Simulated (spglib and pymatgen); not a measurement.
Space group P6₃mc (No. 186); a = 10.082 Å, b = 10.082 Å, c = 6.942 Å, α = 90.00°, β = 90.00°, γ = 120.00°

| atom | site | symmetry | x | y | z |
|---|---|---|---|---|---|
| Tb | 6c | .m. | 0.3447 | 0.1723 | 0.4901 |
| Tb | 2b | 3m. | 0.6667 | 0.3333 | 0.1723 |
| Tb | 6c | .m. | 0.0731 | 0.5366 | 0.2921 |
| Tb | 2a | 3m. | 0.0000 | 0.0000 | 0.2700 |
| Ga | 6c | .m. | 0.3271 | 0.1635 | 0.0395 |
| Co | 2b | 3m. | 0.3333 | 0.6667 | 0.0553 |

Q: Decompose the zone-centre vibrations into irreducible representations and say which are IR or Raman active.

A: Point group 6mm, 24 atoms in the primitive cell, 72 modes. Γ = 9A1 + 3A2 + 9B1 + 3B2 + 12E1 + 12E2. Acoustic: A1 + E1. IR active: 8A1 + 11E1. Raman active: 8A1 + 11E1 + 12E2. Silent: 3A2 + 9B1 + 3B2. (Labels as in phonopy's character tables, standard setting.)

Structure: Materials Project mp-1191472, relaxed with DFT. By spglib and pymatgen, symprec 0.01 Å.
